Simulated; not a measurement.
# Cost against accuracy: kpoints.mp_grid.grid for CaCl2O2H4 (P1, 36 atoms in the cell)

Cell: a = 5.8930 Å, b = 7.4690 Å, c = 12.0700 Å, α = 90.00°, β = 90.00°, γ = 90.00°.

Computed with r2SCAN, default PAW files made with PBE (plane waves).

Base settings: kpoints.mp_grid.grid = 3 3 2; hamiltonian.xc = r2scan; hamiltonian.pseudopotentials = {kind: paw} (the program's default PAW files); scf.occupations.method = fermi_dirac; scf.occupations.width = 0.136 eV.

Misses are taken against the tightest run, 6 5 3, which need not be fully converged itself. The energy is the free energy per atom.

The count of work is k-points × plane waves × bands × iterations; it is no time, and leaves out set-up, grids and terms that scale otherwise. Core times come from one kind of shared machine and are given to one figure; runs under 30 s give none.

The starting cell comes from a database of published, mostly measured structures (it also holds non-ambient and calculated ones), without a prior relaxation at this level. Its atoms were displaced at random from the sites of space group no. 60. In the base run, forces exceed 1 eV/Å.

The runs (kpoints.mp_grid.grid): 1 1 1 | 2 1 1 | 2 2 1 | 3 2 2 | 3 3 2 | 4 3 2 | 5 4 3 | 6 5 3.

**Question.** Which is the coarsest setting among those run that, with all tighter ones, holds the energy within 5 meV/atom of the reference, and what does it save?

**Answer.** 2 2 1, off by 0.45 meV/atom; it needs 0.087 of the reference's count of work.

**Question.** What does the step from 1 1 1 to 2 2 1 buy?

**Answer.** It takes the miss in the energy from 14 to 0.45 meV/atom, for 4.0 times the count of work.

```tsv
kpoints.mp_grid.grid	energy less reference (meV/atom)	largest difference in the force on any atom (eV/Å)	count of work / reference	core time / reference (rough)
1 1 1	13.71	0.084	0.022	–
2 1 1	12.87	0.080	0.043	–
2 2 1	0.45	0.005	0.087	–
3 2 2	0.09	0.001	0.17	0.2
3 3 2	0.01	0.000	0.22	0.2
4 3 2	0.00	0.000	0.30	0.3
5 4 3	0.00	0.000	0.67	0.7
6 5 3	0.00	0.000	1.0	1
```

Left out of this page: 1 run of the series stopped by limits of time or memory.

Keys are those of the program.
